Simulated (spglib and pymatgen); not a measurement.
Simulated powder pattern, Cu Kα1, λ = 1.54056 Å (kinematic, ideal powder, no thermal factors, no anomalous dispersion; the 14 strongest lines at most, above 1 %, up to 2θ = 90°):

```tsv
2θ (°)	I/Imax (%)
24.11	20
32.29	100
32.60	36
44.96	18
45.86	7.3
46.77	26
57.39	15
57.98	37
59.46	6.9
67.58	8.9
68.29	7.8
77.57	7.8
77.74	6.5
78.87	6.3
```

**Question.** Pick the candidate that matches the pattern.
A. ScCuO2, R-3m, hexagonal axes (No. 166), a = b = 3.2232 Å, c = 17.0687 Å, α = β = 90.00°, γ = 120.00°
B. NaCuO2, C2/m (No. 12), a = 6.3480 Å, b = 2.7363 Å, c = 6.0512 Å, α = γ = 90.00°, β = 120.45°
C. Gd2SeO2, P-3m1 (No. 164), a = b = 3.8929 Å, c = 6.8789 Å, α = β = 90.00°, γ = 120.00°
D. Gd2CuO4, I4/mmm (No. 139), a = b = 3.8813 Å, c = 11.8633 Å, α = β = γ = 90.00°

**Answer.** D, Gd2CuO4, I4/mmm (No. 139), a = b = 3.8813 Å, c = 11.8633 Å, α = β = γ = 90.00°

Other candidates: ScCuO2, DFT-relaxed, Materials Project mp-4636; Gd2SeO2, DFT-relaxed, Materials Project mp-13973; NaCuO2, DFT-relaxed, Materials Project mp-4541.

Structure: Materials Project mp-4860, relaxed with DFT. Worked out with spglib and pymatgen to 0.01 Å.
